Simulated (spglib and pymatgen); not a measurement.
Cs2TlInF6: one structure

A powder of Cs₂TlInF₆ is cubic.

Simulated powder pattern, Mo Kα, λ = 0.71073 Å (kinematic, ideal powder, no thermal factors, no anomalous dispersion; the 18 strongest lines at most, above 1 %, up to 2θ = 45°):

```json
[
 {"2θ (°)": "7.32", "I/Imax (%)": "2.2"},
 {"2θ (°)": "8.45", "I/Imax (%)": "3.9"},
 {"2θ (°)": "11.97", "I/Imax (%)": "100"},
 {"2θ (°)": "14.04", "I/Imax (%)": "3.8"},
 {"2θ (°)": "16.95", "I/Imax (%)": "33"},
 {"2θ (°)": "18.49", "I/Imax (%)": "3.3"},
 {"2θ (°)": "18.97", "I/Imax (%)": "1.8"},
 {"2θ (°)": "20.80", "I/Imax (%)": "47"},
 {"2θ (°)": "24.07", "I/Imax (%)": "24"},
 {"2θ (°)": "26.96", "I/Imax (%)": "25"},
 {"2θ (°)": "29.59", "I/Imax (%)": "8.1"},
 {"2θ (°)": "32.02", "I/Imax (%)": "29"},
 {"2θ (°)": "34.30", "I/Imax (%)": "3.7"},
 {"2θ (°)": "36.45", "I/Imax (%)": "14"},
 {"2θ (°)": "38.49", "I/Imax (%)": "9.9"},
 {"2θ (°)": "40.45", "I/Imax (%)": "7.1"},
 {"2θ (°)": "42.34", "I/Imax (%)": "7.0"},
 {"2θ (°)": "44.15", "I/Imax (%)": "15"}
]
```

Index the lines and give the lattice centring and cell parameters.

Centring F, a = 9.642 Å, b = 9.642 Å, c = 9.642 Å, α = 90.00°, β = 90.00°, γ = 90.00°. Lines: 7.32° (111), 8.45° (200), 11.97° (220), 14.04° (311), 16.95° (400), 18.49° (331), 18.97° (420), 20.80° (422), 24.07° (440), 26.96° (620), 29.59° (444), 32.02° (642), 34.30° (800), 36.45° (822)+(660), 38.49° (840), 40.45° (664), 42.34° (844), 44.15° (862)+(10 2 0). The structure behind the pattern has space group Fm-3m (No. 225); the lines alone need not fix it.

The structure is the DFT-relaxed one (GGA, GGA+U or r2SCAN) of Materials Project entry mp-989537. (spglib and pymatgen; tolerance 0.01 Å.)
